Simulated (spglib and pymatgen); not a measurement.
Film: LuAu4, I4/m (No. 87), a = b = 6.6860 Å, c = 4.1326 Å, α = β = γ = 90.00°.

Substrate: GaN, P6₃mc (No. 186), a = b = 3.1889 Å, c = 5.1924 Å, α = β = 90.00°, γ = 120.00°; face (110).

Task: Find a small coincidence cell for low-index faces of LuAu4 on GaN (110), and its misfit.

Result: This is not unique; one that fits is lattice matching after Zur and McGill, cells up to 250 Å², about 3 % in length and 1 % in angle, strain as put on the film; geometry alone, chemistry at the interface ignored.

```json
[
 {"film face": "(001)", "film meshes": "none", "substrate meshes": "–", "area (Å²)": "–", "side 1 (Å)": "–", "side 2 (Å)": "–", "angle (°)": "–", "strain 1 (%)": "–", "strain 2 (%)": "–"},
 {"film face": "(100)", "film meshes": "none", "substrate meshes": "–", "area (Å²)": "–", "side 1 (Å)": "–", "side 2 (Å)": "–", "angle (°)": "–", "strain 1 (%)": "–", "strain 2 (%)": "–"},
 {"film face": "(110)", "film meshes": "9", "substrate meshes": "6", "area (Å²)": "172.1", "side 1 (Å)": "7.58", "side 2 (Å)": "22.74", "angle (°)": "86.5", "strain 1 (%)": "-2.8", "strain 2 (%)": "+0.6"},
 {"film face": "(101)", "film meshes": "none", "substrate meshes": "–", "area (Å²)": "–", "side 1 (Å)": "–", "side 2 (Å)": "–", "angle (°)": "–", "strain 1 (%)": "–", "strain 2 (%)": "–"}
]
```

GaN: Structure: Materials Project mp-804, relaxed with DFT.

Coordinates from mp-1068773 of the Materials Project (computed, not measured). Analysis: spglib and pymatgen, 0.01 Å.
